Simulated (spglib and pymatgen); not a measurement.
# LiCa₂CuN₂: a form to analyse

```cif
data_Ca4Cu2Li2N4
_chemical_formula_sum 'Li2 Ca4 Cu2 N4'
_space_group_name_H-M_alt 'P42/mnm'
_space_group_IT_number 136
_space_group_name_Hall '-P 4n 2n'
_cell_length_a 5.30352
_cell_length_b 5.30352
_cell_length_c 6.62918
_cell_angle_alpha 90.000
_cell_angle_beta 90.000
_cell_angle_gamma 90.000
loop_
_atom_site_label
_atom_site_type_symbol
_atom_site_symmetry_multiplicity
_atom_site_Wyckoff_symbol
_atom_site_fract_x
_atom_site_fract_y
_atom_site_fract_z
_atom_site_occupancy
Li1 Li 2 a 0.00000 0.00000 0.00000 1
Ca1 Ca 4 d 0.00000 0.50000 0.25000 1
Cu1 Cu 2 b 0.00000 0.00000 0.50000 1
N1 N 4 f 0.25184 0.25184 0.00000 1
```

Question: List the strongest reflections for Fe Kα radiation (λ = 1.93735 Å).

Answer: Simulated powder pattern, Fe Kα, λ = 1.93735 Å (kinematic, ideal powder, no thermal factors, no anomalous dispersion; the 30 strongest lines at most, above 1 %, up to 2θ = 90°):

```json
[
 {"2θ (°)": "27.05", "I/Imax (%)": "66", "hkl": "(101)"},
 {"2θ (°)": "34.53", "I/Imax (%)": "7.4", "hkl": "(111)"},
 {"2θ (°)": "42.85", "I/Imax (%)": "42", "hkl": "(200)"},
 {"2θ (°)": "45.91", "I/Imax (%)": "100", "hkl": "(112)"},
 {"2θ (°)": "51.41", "I/Imax (%)": "23", "hkl": "(211)"},
 {"2θ (°)": "55.78", "I/Imax (%)": "2.5", "hkl": "(202)"},
 {"2θ (°)": "56.71", "I/Imax (%)": "8.8", "hkl": "(103)"},
 {"2θ (°)": "62.21", "I/Imax (%)": "26", "hkl": "(220)"},
 {"2θ (°)": "69.10", "I/Imax (%)": "4.7", "hkl": "(301)"},
 {"2θ (°)": "71.53", "I/Imax (%)": "8.5", "hkl": "(004)"},
 {"2θ (°)": "73.62", "I/Imax (%)": "7.9", "hkl": "(213)"},
 {"2θ (°)": "80.68", "I/Imax (%)": "37", "hkl": "(312)"},
 {"2θ (°)": "84.84", "I/Imax (%)": "5.7", "hkl": "(321)"},
 {"2θ (°)": "87.14", "I/Imax (%)": "12", "hkl": "(204)"},
 {"2θ (°)": "89.13", "I/Imax (%)": "2.4", "hkl": "(303)"}
]
```

Coordinates from mp-1222411 of the Materials Project (computed, not measured). By spglib and pymatgen, symprec 0.01 Å.
